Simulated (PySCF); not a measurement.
Ligand exchange on a metal centre used in film growth or etching (Hf OH-NH2). All species are isolated molecules in the gas phase. One relaxed conformer stands for each flexible species; it need not be the lowest.

The HOMO from two functionals at the same geometries (BP86-D3(BJ)/def2-SVP), both in PySCF: PBE-D3(BJ)/def2-TZVP and B3LYP-D3(BJ)/def2-TZVP. B3LYP has the VWN-RPA correlation part, as in Gaussian. 

| species | PBE-D3(BJ)/def2-TZVP (eV) |
|---|---|
| 0 of 4 OH replaced by NH2 ([Hf(OH)4]) | -6.71 |
| 2 of 4 OH replaced by NH2 ([Hf(OH)2(NH2)2]) | -5.26 |
| 3 of 4 OH replaced by NH2 ([Hf(OH)(NH2)3]) | -5.26 |
| 4 of 4 OH replaced by NH2 ([Hf(NH2)4]) | -5.27 |

Question: What does B3LYP-D3(BJ)/def2-TZVP give for each?

Answer: 
- 0 of 4 OH replaced by NH2 ([Hf(OH)4]): -8.12
- 2 of 4 OH replaced by NH2 ([Hf(OH)2(NH2)2]): -6.41
- 3 of 4 OH replaced by NH2 ([Hf(OH)(NH2)3]): -6.40
- 4 of 4 OH replaced by NH2 ([Hf(NH2)4]): -6.42
Over these rows, drawn at random from the members with no instability flagged (it was tested for open shells, ions and some series alone), PBE minus B3LYP-D3(BJ): mean +1.21 eV, from +1.14 eV to +1.42 eV.
